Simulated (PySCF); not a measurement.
C₂H₉NSn, SMILES C[N](C)[SnH3].

Geometry: B3LYP-D3(BJ)/def2-SVP. The structure was generated by enumeration; whether it is a known compound was not checked. The def2 effective core potentials stand for the cores of Sn; spin–orbit coupling is left out.

Two levels are set side by side: TDDFT-PBE/def2-SVPD (PySCF) and TDDFT-LC-ωPBE/def2-SVPD (PySCF). Vertical, same geometry. The lowest singlet is HOMO→LUMO+1 81 %, HOMO→LUMO 19 % with PBE and HOMO→LUMO+1 78 %, HOMO→LUMO+6 13 % with the other functional; states are paired by order. Differences are taken from unrounded values.

```csv
quantity,TDDFT-LC-ωPBE,TDDFT-PBE,TDDFT-PBE minus TDDFT-LC-ωPBE
lowest singlet excitation (eV),5.46,3.97,-1.49
lowest triplet excitation (TDA) (eV),4.88,3.65,-1.23
```

A lower first singlet is the usual sign of a functional without exact exchange. Differences between two approximate levels are no errors against the true value.

Rough cost on one machine, each run with all the roots and properties that it gave: TDDFT-LC-ωPBE against TDDFT-PBE about 9 times.
